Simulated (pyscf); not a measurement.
# Routes from `[SiH3][S][GeH3]` + `[BrH]`

Candidate steps break at most two bonds and form at most two. Each was searched with GFN2-xTB (tblite) first. Optimised with ωB97X-D3(BJ)/def2-SVP in PySCF. Energies: ωB97M-D3(BJ)/def2-TZVP, kcal/mol, from the separated reactants, singlet surface; ΔG‡ with ideal gas, 1 atm, RRHO with modes under 100 cm⁻¹ raised to 100, one conformer, R ln 2 for chiral ones without a mode under 150 cm⁻¹.

```csv
products,type,ΔE‡,ΔE,ΔG‡ 298 K,ΔG‡ 900 K,ν‡ (cm⁻¹)
H₃Si–Br + HS–GeH₃,four-centre exchange,20.3,-7.0,32.2,54.8,198i
H₃Si–SH + H₃Ge–Br,four-centre exchange,23.0,-7.3,34.4,56.2,204i
```

Row 1: On the reactant side the descent ends in a complex, 4.9 kcal/mol under the separated species and 22.2 kcal/mol under the saddle at ωB97X-D3(BJ)/def2-TZVP. On the product side the descent ends in a complex (not fully relaxed), 4.7 kcal/mol under the separated species and 28.4 kcal/mol under the saddle at ωB97X-D3(BJ)/def2-TZVP. Row 2: On the reactant side the descent ends in a complex, 5.0 kcal/mol under the separated species and 25.2 kcal/mol under the saddle at ωB97X-D3(BJ)/def2-TZVP. On the product side the descent ends in a complex, 4.7 kcal/mol under the separated species and 31.7 kcal/mol under the saddle at ωB97X-D3(BJ)/def2-TZVP. 

Plain bond fissions and candidates not yet searched are not listed, and one of them may be faster. Each barrier is that of the saddle found; lower ones may exist. Elements up to Kr have no core potential and no relativistic terms here.
